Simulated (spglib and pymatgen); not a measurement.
Space group C2/c (No. 15); a = 11.687 Å, b = 5.055 Å, c = 5.381 Å, α = γ = 90.00°, β = 92.95°

```tsv
atom	site	symmetry	x	y	z
Li	4e	2	0.0000	0.0081	0.7500
Fe	4d	-1	0.2500	0.2500	0.5000
F	8f	1	0.0947	0.1332	0.5066
F	8f	1	0.2101	0.4385	0.1920
```

Task: Expand the sites to the full conventional cell.

Result: 24 atoms, in fractional coordinates:

| atom | x | y | z |
|---|---|---|---|
| Li | 0.0000 | 0.0081 | 0.7500 |
| Li | 0.0000 | 0.9919 | 0.2500 |
| Li | 0.5000 | 0.4919 | 0.2500 |
| Li | 0.5000 | 0.5081 | 0.7500 |
| Fe | 0.2500 | 0.2500 | 0.5000 |
| Fe | 0.2500 | 0.7500 | 0.0000 |
| Fe | 0.7500 | 0.2500 | 0.0000 |
| Fe | 0.7500 | 0.7500 | 0.5000 |
| F | 0.0947 | 0.1332 | 0.5066 |
| F | 0.0947 | 0.8668 | 0.0066 |
| F | 0.4053 | 0.3668 | 0.4934 |
| F | 0.4053 | 0.6332 | 0.9934 |
| F | 0.5947 | 0.3668 | 0.0066 |
| F | 0.5947 | 0.6332 | 0.5066 |
| F | 0.9053 | 0.1332 | 0.9934 |
| F | 0.9053 | 0.8668 | 0.4934 |
| F | 0.2101 | 0.4385 | 0.1920 |
| F | 0.2101 | 0.5615 | 0.6920 |
| F | 0.2899 | 0.0615 | 0.8080 |
| F | 0.2899 | 0.9385 | 0.3080 |
| F | 0.7101 | 0.0615 | 0.6920 |
| F | 0.7101 | 0.9385 | 0.1920 |
| F | 0.7899 | 0.4385 | 0.3080 |
| F | 0.7899 | 0.5615 | 0.8080 |

Coordinates from mp-776264 of the Materials Project (computed, not measured). Analysis: spglib and pymatgen, 0.01 Å.
